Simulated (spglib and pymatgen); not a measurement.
Space group C2/m (No. 12); a = 17.758 Å, b = 3.431 Å, c = 8.913 Å, α = γ = 90.00°, β = 104.46°

| atom | site | symmetry | x | y | z |
|---|---|---|---|---|---|
| Ti | 2d | 2/m | 0.0000 | 0.5000 | 0.5000 |
| Ti | 4i | m | 0.2930 | 0.5000 | 0.1488 |
| Ti | 4i | m | 0.1632 | 0.0000 | 0.4918 |
| In | 2a | 2/m | 0.0000 | 0.0000 | 0.0000 |
| S | 4i | m | 0.3384 | 0.0000 | 0.0032 |
| S | 4i | m | 0.2583 | 0.0000 | 0.3315 |
| S | 4i | m | 0.0879 | 0.5000 | 0.3279 |
| S | 4i | m | 0.0759 | 0.0000 | 0.6639 |

Expand the sites to the full conventional cell.

28 atoms, in fractional coordinates:

| atom | x | y | z |
|---|---|---|---|
| Ti | 0.0000 | 0.5000 | 0.5000 |
| Ti | 0.5000 | 0.0000 | 0.5000 |
| Ti | 0.2070 | 0.0000 | 0.8512 |
| Ti | 0.2930 | 0.5000 | 0.1488 |
| Ti | 0.7070 | 0.5000 | 0.8512 |
| Ti | 0.7930 | 0.0000 | 0.1488 |
| Ti | 0.1632 | 0.0000 | 0.4918 |
| Ti | 0.3368 | 0.5000 | 0.5082 |
| Ti | 0.6632 | 0.5000 | 0.4918 |
| Ti | 0.8368 | 0.0000 | 0.5082 |
| In | 0.0000 | 0.0000 | 0.0000 |
| In | 0.5000 | 0.5000 | 0.0000 |
| S | 0.1616 | 0.5000 | 0.9968 |
| S | 0.3384 | 0.0000 | 0.0032 |
| S | 0.6616 | 0.0000 | 0.9968 |
| S | 0.8384 | 0.5000 | 0.0032 |
| S | 0.2417 | 0.5000 | 0.6685 |
| S | 0.2583 | 0.0000 | 0.3315 |
| S | 0.7417 | 0.0000 | 0.6685 |
| S | 0.7583 | 0.5000 | 0.3315 |
| S | 0.0879 | 0.5000 | 0.3279 |
| S | 0.4121 | 0.0000 | 0.6721 |
| S | 0.5879 | 0.0000 | 0.3279 |
| S | 0.9121 | 0.5000 | 0.6721 |
| S | 0.0759 | 0.0000 | 0.6639 |
| S | 0.4241 | 0.5000 | 0.3361 |
| S | 0.5759 | 0.5000 | 0.6639 |
| S | 0.9241 | 0.0000 | 0.3361 |

Coordinates from mp-1094043 of the Materials Project (computed, not measured). Analysis: spglib and pymatgen, 0.01 Å.
